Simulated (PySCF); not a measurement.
Gas-phase reaction: GeHCl3 + H2 = GeH2Cl2 + HCl

Energies from PySCF (xtb for GFN2), thermal terms from the rigid-rotor harmonic-oscillator model, ideal gas at 1 bar. † marks an energy on the PBE0/def2-TZVP geometry and frequencies; other levels use their own. MP2 and CCSD(T) freeze the core. All species are closed-shell singlets. B3LYP is the form with VWN-RPA correlation. Ge: all electrons, no relativistic terms. MP2 isn't extrapolated to the basis-set limit; its ΔH°(298 K) is 55.1 kJ in def2-SVP and 62.1 kJ in def2-TZVPP. CCSD(T) isn't extrapolated to the basis-set limit; its ΔH°(298 K) is 47.2 kJ in def2-SVP and 52.8 kJ in def2-TZVPP. The harmonic model lacks anharmonicity and excited electronic states, which grow with temperature; levels with a mode under 35 cm⁻¹ are left out.

ΔH° and ΔS° at 298 K: B3LYP/def2-TZVP† 51 kJ, 28 J/K; CCSD(T)/def2-SVP† 47 kJ, 28 J/K; GFN2-xTB 63 kJ, 22 J/K; MP2/def2-SVP† 55 kJ, 28 J/K.

Problem. With the heat capacities included, give log10 K (1 bar) at 600, 800, 1600, 1800, 2500 K from B3LYP/def2-TZVP†, CCSD(T)/def2-SVP†, GFN2-xTB, MP2/def2-SVP†.

Solution. 
```
T (K)  B3LYP/def2-TZVP†  CCSD(T)/def2-SVP†  GFN2-xTB  MP2/def2-SVP†
-----  ----------------  -----------------  --------  -------------
600                -3.2               -2.8      -4.5           -3.5
800                -2.1               -1.9      -3.2           -2.4
1600               -0.7               -0.5      -1.3           -0.8
1800               -0.5               -0.4      -1.1           -0.6
2500               -0.1               -0.1      -0.6           -0.2
```
